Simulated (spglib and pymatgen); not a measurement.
Space group R-3, hexagonal axes (No. 148); a = b = 5.3779 Å, c = 14.4392 Å, α = β = 90.00°, γ = 120.00°

```tsv
atom	site	symmetry	x	y	z
Mn	6c	3.	0.0000	0.0000	0.3629
Sn	6c	3.	0.0000	0.0000	0.1508
O	18f	1	0.3587	0.0411	0.0868
```

**Question.** Compute the powder pattern for neutron radiation (λ = 1.5401 Å).

**Answer.** Simulated powder pattern, neutron, λ = 1.5401 Å (kinematic, ideal powder, no thermal factors, coherent scattering alone; the 30 strongest lines at most, above 1 %, up to 2θ = 90°):

| 2θ (°) | d (Å) | I/Imax (%) | hkl |
|---|---|---|---|
| 18.41 | 4.813 | 25 | (0003) |
| 20.01 | 4.433 | 29 | (1 0 -1 1) |
| 22.69 | 3.914 | 6.4 | (0 1 -1 2) |
| 33.28 | 2.689 | 7.7 | (1 1 -2 0) |
| 37.32 | 2.407 | 12 | (0006) |
| 38.30 | 2.347 | 100 | (1 1 -2 3)+(2 -1 -1 3) |
| 39.14 | 2.299 | 2.7 | (0 2 -2 1) |
| 46.35 | 1.957 | 3.0 | (0 2 -2 4) |
| 48.19 | 1.886 | 8.5 | (1 0 -1 7) |
| 50.86 | 1.793 | 31 | (1 1 -2 6)+(2 -1 -1 6) |
| 52.29 | 1.747 | 14 | (2 1 -3 1)+(3 -1 -2 1) |
| 59.47 | 1.552 | 26 | (3 0 -3 0) |
| 59.83 | 1.544 | 12 | (0 2 -2 7) |
| 61.64 | 1.503 | 5.5 | (3 -2 -1 5)+(1 2 -3 5) |
| 62.82 | 1.478 | 16 | (3 0 -3 3)+(0 3 -3 3) |
| 67.96 | 1.378 | 32 | (2 -1 -1 9)+(1 1 -2 9) |
| 70.21 | 1.339 | 16 | (3 -1 -2 7)+(2 1 -3 7) |
| 72.35 | 1.305 | 16 | (0 3 -3 6)+(3 0 -3 6) |
| 72.98 | 1.295 | 28 | (4 -2 -2 3)+(2 2 -4 3) |
| 73.53 | 1.287 | 9.9 | (4 -3 -1 1)+(1 3 -4 1) |
| 74.54 | 1.272 | 5.9 | (4 -1 -3 2)+(3 1 -4 2) |
| 75.11 | 1.263 | 3.0 | (0 1 -1 11) |
| 79.58 | 1.203 | 8.8 | (0 0 0 12) |
| 82.00 | 1.174 | 13 | (4 -2 -2 6)+(2 2 -4 6) |
| 83.13 | 1.161 | 3.4 | (4 0 -4 1) |
| 84.12 | 1.150 | 5.8 | (0 4 -4 2) |
| 84.66 | 1.144 | 3.7 | (2 0 -2 11) |
| 88.04 | 1.108 | 2.8 | (4 0 -4 4) |
| 89.03 | 1.098 | 2.7 | (1 1 -2 12)+(2 -1 -1 12) |
| 89.40 | 1.095 | 5.9 | (1 3 -4 7)+(4 -3 -1 7) |

The structure is the DFT-relaxed one (GGA, GGA+U or r2SCAN) of Materials Project entry mp-20569. By spglib and pymatgen, symprec 0.01 Å.
